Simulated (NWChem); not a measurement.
```
             SMILES    formula       geometry optimised at
-  ----------------  ---------  --------------------------
A     [SiH3]C1=CCO1    C3H6OSi  B3LYP/6-31G* (spherical d)
B      CO[SiH](F)Cl  CH4ClFOSi               PBE0/def2-SVP
C  F[C@@H]1C[C@H]1F     C3H4F2  B3LYP/6-31G* (spherical d)
D       O[SiH2]C#CC    C3H6OSi  B3LYP/6-31G* (spherical d)
```

Task: Rank by dipole moment, lowest first, as NWChem gives it at PBE/def2-SVP. Flexible species stand in one conformer each, which need not be the lowest.

Result: C (0.98 D), A (1.38 D), B (2.14 D), D (2.69 D)
